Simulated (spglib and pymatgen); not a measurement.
Space group I4/mmm (No. 139); a = 4.1615 Å, b = 4.1615 Å, c = 8.4562 Å, α = 90.00°, β = 90.00°, γ = 90.00°

| atom | site | symmetry | x | y | z |
|---|---|---|---|---|---|
| Li | 4d | -4m2 | 0.0000 | 0.5000 | 0.2500 |
| Li | 2b | 4/mmm | 0.0000 | 0.0000 | 0.5000 |
| In | 2a | 4/mmm | 0.0000 | 0.0000 | 0.0000 |

**Question.** List all atoms of the conventional cell.

**Answer.** 8 atoms, in fractional coordinates:

| atom | x | y | z |
|---|---|---|---|
| Li | 0.0000 | 0.5000 | 0.2500 |
| Li | 0.0000 | 0.5000 | 0.7500 |
| Li | 0.5000 | 0.0000 | 0.2500 |
| Li | 0.5000 | 0.0000 | 0.7500 |
| Li | 0.0000 | 0.0000 | 0.5000 |
| Li | 0.5000 | 0.5000 | 0.0000 |
| In | 0.0000 | 0.0000 | 0.0000 |
| In | 0.5000 | 0.5000 | 0.5000 |

Coordinates from mp-976055 of the Materials Project (computed, not measured). By spglib and pymatgen, symprec 0.01 Å.
